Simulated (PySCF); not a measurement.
# Exercise with solution: dipole moment from atomic charges

SnHF₂Br, SMILES [F][SnH]([F])[Br]. Atoms are numbered in the order given.

```xyz
5

Sn    -0.6915     0.2689     0.0000
F     -1.4254    -0.6728     1.5172
F     -1.4254    -0.6728    -1.5172
Br     1.7558    -0.0921     0.0000
H     -1.2215     1.8877     0.0000
```

Geometry: B3LYP-D3(BJ)/def2-SVP. The structure was generated by enumeration; whether it is a known compound was not checked. The def2 effective core potentials stand for the cores of Sn; spin–orbit coupling is left out.

Charges (e) from r2SCAN/def2-TZVP run with PySCF:

| atom | ESP fit | Mulliken |
|---|---|---|
| Sn1 | 0.588 | 1.182 |
| F2 | -0.268 | -0.457 |
| F3 | -0.268 | -0.457 |
| Br4 | -0.099 | -0.280 |
| H5 | 0.046 | 0.013 |

The dipole moment of the full density is 2.90 D.

Q: What dipole moment does each set of point charges give, and which comes closer to that of the density?

A: 
μ = Σ q r, and 1 e Å = 4.8032 D.
ESP fit: Σ q r = (0.127, 0.615, 0.000) e Å, |μ| = 3.02 D.
Mulliken: Σ q r = (-0.022, 0.983, 0.000) e Å, |μ| = 4.72 D.
ESP fit comes closer in size. Point charges leave out the atoms' own dipoles (lone pairs, polarised bonds); fits to the potential absorb them, partitions of the density don't.
